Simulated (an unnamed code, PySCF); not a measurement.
Caution: the highest occupied level lies above zero, so the state may not be bound. Caution: the restricted solution is unstable towards spin-unrestricted or complex orbitals, so a lower solution exists and this singlet may not be the ground state. This singlet lies 0.25 eV below the relaxed triplet at the level frozen-core CCSD(T)/aug-cc-pVTZ // PBE0-D3(BJ)/def2-TZVPD (unnamed code); other levels give the other order.

CH$_{4}$B, SMILES `[BH-]C` (singlet; the order of the spin states depends on the level) (charge -1, multiplicity 1)

Level of theory: PySCF with PBE-D3(BJ)/def2-TZVPD // PBE0-D3(BJ)/def2-TZVPD.

```
Quantity                              Value
------------  -----------------------------
HOMO                                2.15 eV
total energy                    -65.1786 Ha
cost          around 8 core-seconds (rough)
```

```xyz
6

B      1.0627    -0.6156    -0.1308
C     -0.4366    -0.0712    -0.0441
H      1.7758     0.3465     0.1899
H     -0.5419     0.8141    -0.7028
H     -1.2364    -0.7720    -0.2964
H     -0.6237     0.2982     0.9842
```
Charge -1, spin multiplicity 1.
